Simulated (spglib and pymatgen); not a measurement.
# Ba2NdMoO6: one structure

A powder of Ba2NdMoO6 is tetragonal.

Simulated powder pattern, Cu Kα, λ = 1.54184 Å (kinematic, ideal powder, no thermal factors, no anomalous dispersion; the 18 strongest lines at most, above 1 %, up to 2θ = 90°):

```tsv
2θ (°)	I/Imax (%)
29.10	100
29.41	51
34.56	2.1
35.97	3.1
41.16	16
42.07	28
51.39	21
51.97	41
60.32	18
61.01	8.4
67.70	9.3
69.00	8.3
69.16	9.9
76.26	8.6
83.01	11
83.77	12
84.22	10
89.35	1.6
```

Task: Assign Miller indices and find the cell.

Result: Centring I, a = b = 6.0746 Å, c = 8.7717 Å, α = β = γ = 90.00°. Lines: 29.10° (112), 29.41° (200), 34.56° (211)+(121), 35.97° (202), 41.16° (004), 42.07° (220), 51.39° (204), 51.97° (132)+(312), 60.32° (224), 61.01° (400), 67.70° (116), 69.00° (332), 69.16° (420)+(240), 76.26° (404), 83.01° (136)+(316), 83.77° (424)+(244), 84.22° (512)+(152), 89.35° (008). The structure behind the pattern has space group I4/m (No. 87); the lines alone need not fix it.

The structure is the DFT-relaxed one (GGA, GGA+U or r2SCAN) of Materials Project entry mp-19389. By spglib and pymatgen, symprec 0.01 Å.
